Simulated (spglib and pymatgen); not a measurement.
Space group I4/mmm (No. 139); a = b = 4.0078 Å, c = 10.9223 Å, α = β = γ = 90.00°

```csv
atom,site,symmetry,x,y,z
Nd,2a,4/mmm,0.0000,0.0000,0.0000
Fe,4d,-4m2,0.0000,0.5000,0.2500
Ge,4e,4mm,0.0000,0.0000,0.3821
```

Q: Generate every atomic position in the conventional cell.

A: 10 atoms, in fractional coordinates:

```
atom       x       y       z
----  ------  ------  ------
Nd    0.0000  0.0000  0.0000
Nd    0.5000  0.5000  0.5000
Fe    0.0000  0.5000  0.2500
Fe    0.0000  0.5000  0.7500
Fe    0.5000  0.0000  0.2500
Fe    0.5000  0.0000  0.7500
Ge    0.0000  0.0000  0.3821
Ge    0.0000  0.0000  0.6179
Ge    0.5000  0.5000  0.1179
Ge    0.5000  0.5000  0.8821
```

The structure is the DFT-relaxed one (GGA, GGA+U or r2SCAN) of Materials Project entry mp-20785. Worked out with spglib and pymatgen to 0.01 Å.
